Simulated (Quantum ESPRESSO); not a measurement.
**Cost against accuracy: K_POINTS for MgAl2S4 (Fd-3m, 14 atoms in the cell)**

Cell: a = 7.1960 Å, b = 7.1960 Å, c = 7.1960 Å, α = 60.00°, β = 60.00°, γ = 60.00°.

Computed with PBEsol, GBRV 1.5 ultrasoft (PBESOL) pseudopotentials (plane waves; Quantum ESPRESSO).

Base settings: ecutwfc = 40 Ry; ecutrho = 200 Ry; occupations = fixed; potentials = {Mg: mg_pbesol_v1.4.uspp.F.UPF, Al: al_pbesol_v1.uspp.F.UPF, S: s_pbesol_v1.4.uspp.F.UPF}; K_POINTS = automatic 3 3 3 0 0 0; nbnd = 48; conv_thr = 1e-08 Ry; mixing_beta = 0.4.

Misses are taken against the tightest run, automatic 11 11 11 0 0 0, which need not be fully converged itself. The energy is the free energy per atom.

The count of work is k-points × plane waves × bands × iterations; it is no time, and leaves out set-up, grids and terms that scale otherwise. Core times come from one kind of shared machine and are given to one figure; runs under 30 s give none.

The starting cell comes from a database of computed structures (which also holds hypothetical and non-ambient phases and stackings), without a prior relaxation at this level.

The runs (K_POINTS): automatic 1 1 1 0 0 0 | automatic 2 2 2 0 0 0 | automatic 3 3 3 0 0 0 | automatic 4 4 4 0 0 0 | automatic 6 6 6 0 0 0 | automatic 8 8 8 0 0 0 | automatic 9 9 9 0 0 0 | automatic 11 11 11 0 0 0.

Question: Which is the coarsest setting among those run that, with all tighter ones, holds the energy within 5 meV/atom of the reference, and what does it save?

Answer: automatic 3 3 3 0 0 0, off by 1.7 meV/atom; it needs 0.071 of the reference's count of work and about 0.1 of the reference's time.

Question: For at most 0.1 times the reference's count of work, which run misses the energy least?

Answer: automatic 3 3 3 0 0 0, with a miss of 1.7 meV/atom at a count of 0.071.

Question: What does the step from automatic 2 2 2 0 0 0 to automatic 4 4 4 0 0 0 buy?

Answer: It takes the miss in the energy from 28 to 0.13 meV/atom, for 3.0 times the count of work and roughly 2 times the time.

```
K_POINTS                  energy less reference (meV/atom)  pressure less reference (GPa)  largest difference in the force on any atom (eV/Å)  count of work / reference  core time / reference (rough)
------------------------  --------------------------------  -----------------------------  --------------------------------------------------  -------------------------  -----------------------------
automatic 1 1 1 0 0 0                               796.79                           7.54                                               0.809                      0.018                           0.07
automatic 2 2 2 0 0 0                                27.63                           0.39                                               0.047                      0.048                            0.1
automatic 3 3 3 0 0 0                                 1.66                           0.02                                               0.004                      0.071                            0.1
automatic 4 4 4 0 0 0                                 0.13                           0.00                                               0.000                       0.14                            0.3
automatic 6 6 6 0 0 0                                 0.00                           0.00                                               0.000                       0.29                            0.4
automatic 8 8 8 0 0 0                                 0.00                           0.00                                               0.000                       0.52                            0.5
automatic 9 9 9 0 0 0                                 0.00                           0.00                                               0.000                       0.62                            0.7
automatic 11 11 11 0 0 0                              0.00                           0.00                                               0.000                        1.0                              1
```
